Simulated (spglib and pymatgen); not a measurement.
Simulated powder pattern, Cu Kα, λ = 1.54184 Å (kinematic, ideal powder, no thermal factors, no anomalous dispersion; the 14 strongest lines at most, above 1 %, up to 2θ = 90°):

```tsv
2θ (°)	I/Imax (%)
20.78	14
24.04	43
34.25	6.9
40.40	100
42.28	31
49.23	6.9
53.98	17
55.50	4.5
61.34	25
65.51	4.7
76.05	25
77.32	23
82.37	4.1
86.12	4.8
```

Task: Which structure gives this pattern?
A) ScB2, P6/mmm (No. 191), a = b = 3.1454 Å, c = 3.5354 Å, α = β = 90.00°, γ = 120.00°
B) BP, F-43m (No. 216), a = b = c = 4.5321 Å, α = β = γ = 90.00°
C) ScB12, Fm-3m (No. 225), a = b = c = 7.4041 Å, α = β = γ = 90.00°
D) Sc4C3, I-43d (No. 220), a = b = c = 7.2144 Å, α = β = γ = 90.00°

Result: C, ScB12, Fm-3m (No. 225), a = b = c = 7.4041 Å, α = β = γ = 90.00°

Other candidates: Sc4C3, DFT-relaxed, Materials Project mp-15661; BP, DFT-relaxed, Materials Project mp-1479; ScB2, DFT-relaxed, Materials Project mp-2252.

Structure: Materials Project mp-8772, relaxed with DFT. By spglib and pymatgen, symprec 0.01 Å.
